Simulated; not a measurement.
Caution, from a PySCF single point (PBE-D3(BJ)/def2-TZVPD) at this geometry: the highest occupied level lies above zero, so the state may not be bound. Caution, from a PySCF single point (PBE-D3(BJ)/def2-TZVPD) at this geometry: the restricted solution is unstable towards spin-unrestricted or complex orbitals, so a lower solution exists and this singlet may not be the ground state. This singlet lies 0.26 eV below the relaxed triplet at the level frozen-core CCSD(T)/aug-cc-pVTZ // PBE-D3(BJ)/def2-SVPD (unnamed code).

A geometry relaxed with PBE-D3(BJ)/def2-SVPD (unnamed code), charge -1, multiplicity 1:

```xyz
6

H     -0.6462    -0.6068    -0.8280
H     -1.2561    -0.1834     0.8123
C     -0.4302     0.0019     0.0936
B      1.0716    -0.2901     0.5803
H     -0.5100     1.0745    -0.2379
H      1.7709     0.0039    -0.4203
```

### Question
Write the SMILES of this molecule.

### Answer
`[BH-]C`
